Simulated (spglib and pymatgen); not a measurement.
V₃S structure problem

The cell below is in an arbitrary setting: basis, origin, orientation and order of atoms are not standard.

```xyz
16
Lattice="2.2906 1.7653 -3.4870 3.4931 -5.6082 2.3982 3.5467 -6.8618 -7.0292" Properties=species:S:1:pos:R:3 pbc="T T T"
S      7.4035   -10.1931    -5.2284
S      4.7283    -7.4676    -5.6060
S      4.1967    -3.8162    -4.1068
S      5.0146    -6.6990    -2.0861
V      5.8921    -8.8195    -4.1077
V      5.6059    -5.7594    -4.1648
V      3.9520    -4.5594    -0.1765
V      3.3192    -5.5244    -5.5480
V      3.1381    -5.2948    -2.6080
V      5.4221    -8.9233    -1.5264
V      3.8172    -1.5781    -4.7650
V      2.3876    -0.9283    -2.2912
V      6.3081    -8.7808    -6.7750
V      4.0810    -2.6535    -2.0522
V      5.7869    -5.9891    -7.1048
V      6.0233    -4.6202    -1.7893
```

**Question.** What is the symmetry of this crystal? Give space group, standard cell and sites.

**Answer.** Tetragonal, point group -42m, Pearson symbol tI32; the primitive cell holds 16 atoms. Sites, in one of the equivalent choices of origin:

Space group I-42m (No. 121); a = 9.410 Å, b = 9.410 Å, c = 4.530 Å, α = 90.00°, β = 90.00°, γ = 90.00°

```csv
atom,site,symmetry,x,y,z
V,8i,..m,0.2999,0.2999,0.2590
V,8g,.2.,0.1425,0.5000,0.0000
V,8i,..m,0.0913,0.0913,0.2620
S,8f,.2.,0.0000,0.2884,0.0000
```

The structure is the DFT-relaxed one (GGA, GGA+U or r2SCAN) of Materials Project entry mp-7945. (spglib and pymatgen; tolerance 0.01 Å.)
